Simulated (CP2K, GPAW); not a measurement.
A CP2K input for a self-consistent single point of Be₅Pt (P1, 6 atoms in the cell) (DFT LDA (Pade form), GPW, DZVP-MOLOPT-SR-GTH basis, GTH-PADE potentials (GTH_POTENTIALS)):

```
&GLOBAL
  PROJECT calc
  RUN_TYPE ENERGY_FORCE
  PRINT_LEVEL LOW
&END GLOBAL
&FORCE_EVAL
  METHOD Quickstep
  STRESS_TENSOR ANALYTICAL
  &DFT
    BASIS_SET_FILE_NAME BASIS_MOLOPT
    POTENTIAL_FILE_NAME GTH_POTENTIALS
    &QS
      METHOD GPW
      EPS_DEFAULT 1E-10
    &END QS
    &MGRID
      CUTOFF 600
      REL_CUTOFF 50
      NGRIDS 5
    &END MGRID
    &SCF
      SCF_GUESS ATOMIC
      EPS_SCF 1E-6
      MAX_SCF 100
      ADDED_MOS 7
      &DIAGONALIZATION
        ALGORITHM STANDARD
      &END DIAGONALIZATION
      &MIXING
        METHOD BROYDEN_MIXING
        ALPHA 0.3
        NBUFFER 10
        BETA 1
      &END MIXING
      &SMEAR ON
        METHOD FERMI_DIRAC
        ELECTRONIC_TEMPERATURE [K] 1578.21
      &END SMEAR
    &END SCF
    &KPOINTS
      SCHEME MONKHORST-PACK 5 5 5
    &END KPOINTS
    &XC
      &XC_FUNCTIONAL PADE
      &END XC_FUNCTIONAL
    &END XC
    &PRINT
      &MO
        EIGENVALUES T
        OCCUPATION_NUMBERS T
        NDIGITS 8
        FILENAME mo
        &EACH
          QS_SCF 0
        &END EACH
        ADD_LAST NUMERIC
      &END MO
      &MULLIKEN OFF
      &END MULLIKEN
    &END PRINT
  &END DFT
  &SUBSYS
    &CELL
      A 4.21619500 0.00000000 0.00000000
      B 2.10809700 3.65133200 0.00000000
      C 2.10809700 1.21711100 3.44250900
      PERIODIC XYZ
    &END CELL
    &COORD
      SCALED
      Be       0.25692800     0.26616300     0.24624900
      Be       0.63690300     0.61105300     0.12133600
      Be       0.60390300     0.12569900     0.62980900
      Be       0.61242900     0.62372700     0.64227800
      Be       0.12997000     0.63446500     0.61193600
      Pt       0.00986700    -0.01110600    -0.00160700
    &END COORD
    &KIND Be
      BASIS_SET DZVP-MOLOPT-SR-GTH
      POTENTIAL GTH-PADE-q4
    &END KIND
    &KIND Pt
      BASIS_SET DZVP-MOLOPT-SR-GTH
      POTENTIAL GTH-PADE-q18
    &END KIND
  &END SUBSYS
  &PRINT
    &FORCES ON
    &END FORCES
    &STRESS_TENSOR ON
    &END STRESS_TENSOR
  &END PRINT
&END FORCE_EVAL
```

Task: Translate this input to GPAW.

Result: This is the input that was run; spellings and numerical settings could be chosen otherwise.

```python
from ase import Atoms
from ase.units import GPa
from gpaw import GPAW, PW, FermiDirac

atoms = Atoms(['Be', 'Be', 'Be', 'Be', 'Be', 'Pt'],
              cell=[[0.000000, 2.981300, 2.981300],
                    [2.981300, 0.000000, 2.981300],
                    [2.981300, 2.981300, 0.000000]],
              positions=[[1.527654, 1.500122, 1.559491],
                         [2.183471, 2.260538, 3.720531],
                         [2.252396, 3.678066, 2.175162],
                         [3.774341, 3.740658, 3.685352],
                         [3.715895, 2.211844, 2.279010],
                         [-0.037901, 0.024626, -0.003694]],
              pbc=True)

calc = GPAW(mode=PW(800),
            xc='LDA',
            kpts=(5, 5, 5),
            occupations=FermiDirac(0.136),
            nbands=-12,
            convergence={'density': 1e-05, 'energy': 1e-05},
            symmetry={'symmorphic': False, 'tolerance': 0.0005},
            maxiter=100)

atoms.calc = calc

energy = atoms.get_potential_energy()
print('Energy (eV):', round(energy, 6))
forces = atoms.get_forces()
print('Forces (eV/Ang):')
print(forces.round(5))
stress = atoms.get_stress()
print('Stress (GPa, Voigt):', (stress / GPa).round(4))
```

Basis, cutoffs, solver keys and any potentials are the target program's own. This input uses DFT LDA (Perdew-Wang 92), plane waves, GPAW PAW datasets LDA (gpaw-data 1.0.1). LDA parametrisations can differ slightly between programs.

The starting cell comes from a database of computed structures (which also holds hypothetical and non-ambient phases and stackings), without a prior relaxation at this level. Its atoms were displaced at random from the sites of space group no. 216.
